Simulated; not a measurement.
## How far to go with shifted k-point meshes: TlCl (P4mm, 2 atoms in the cell)

```xyz
2
Lattice="3.8285 0.0000 0.0000 0.0000 3.8285 0.0000 0.0000 0.0000 3.8285" Properties=species:S:1:pos:R:3 pbc="T T T"
Tl     0.0000     0.0000     0.0500
Cl     1.9142     1.9142     1.9142
```

Computed with PBEsol, default PAW files made with PBE (plane waves).

Base settings: basis.ecutwfc = 420 eV; kpoints.mp_grid.grid = 7 7 7; hamiltonian.xc = pbesol; hamiltonian.pseudopotentials = {kind: paw} (the program's default PAW files); scf.occupations.method = fermi_dirac; scf.occupations.width = 0.05 eV.

In this ladder: kpoints.mp_grid.shift = 0.5 0.5 0.5.

Shifted meshes do not hold Γ, so a gap read on them misses any band edge there.

Only quantities that move along the ladder and can be compared are tabulated.

The count of work is k-points × plane waves × bands × iterations; it is no time. 

The starting cell has typed, rounded lattice constants, without a prior relaxation at this level. Its lattice was rescaled by up to half a per cent. One atom was moved a little off its site on purpose. Spin-orbit coupling is off. The program's pressure includes its estimate of the finite-basis (Pulay) stress.

| kpoints.mp_grid.grid | free energy less the last step's (meV/atom) | pressure (GPa) | largest difference of a force vector from the last step's (eV/Å) | gap on the mesh (eV) | count of work / last |
|---|---|---|---|---|---|
| 2 2 2 | -57.28 | -1.87 | 0.015 | 5.363 | 0.0018 |
| 3 3 3 | -10.77 | -1.27 | 0.003 | 2.892 | 0.011 |
| 4 4 4 | -1.46 | -1.25 | 0.000 | 3.516 | 0.011 |
| 5 5 5 | -0.09 | -1.23 | 0.000 | 2.702 | 0.033 |
| 6 6 6 | -0.12 | -1.24 | 0.000 | 2.921 | 0.033 |
| 7 7 7 | 0.02 | -1.23 | 0.000 | 2.423 | 0.073 |
| 8 8 8 | -0.02 | -1.23 | 0.000 | 2.570 | 0.073 |
| 9 9 9 | 0.00 | -1.23 | 0.000 | 2.236 | 0.14 |
| 10 10 10 | 0.00 | -1.23 | 0.000 | 2.371 | 0.14 |
| 11 11 11 | 0.00 | -1.23 | 0.000 | 2.136 | 0.23 |
| 12 12 12 | 0.00 | -1.23 | 0.000 | 2.250 | 0.23 |
| 14 14 14 | 0.00 | -1.23 | 0.000 | 2.171 | 0.36 |
| 15 15 15 | 0.00 | -1.23 | 0.000 | 2.039 | 0.52 |
| 17 17 17 | 0.00 | -1.23 | 0.000 | 2.014 | 0.74 |
| 19 19 19 | 0.00 | -1.23 | 0.000 | 1.996 | 1.0 |

Coarsest kpoints.mp_grid.grid that holds the forces within 0.005 eV/Å of the last step, with all finer ones: 3 3 3, at 0.011 of the last step's count of work; the step before is off by 0.015 eV/Å.

Coarsest kpoints.mp_grid.grid that holds the pressure within 0.05 GPa of the last step, with all finer ones: 3 3 3, at 0.011 of the last step's count of work; the step before is off by 0.64 GPa.

Coarsest kpoints.mp_grid.grid that holds the free energy within 1 meV/atom of the last step, with all finer ones: 5 5 5, at 0.033 of the last step's count of work; the step before is off by 1.5 meV/atom.

The gap on the mesh jumps up and down from mesh to mesh; it is no smooth measure of convergence.

Keys are those of the program.
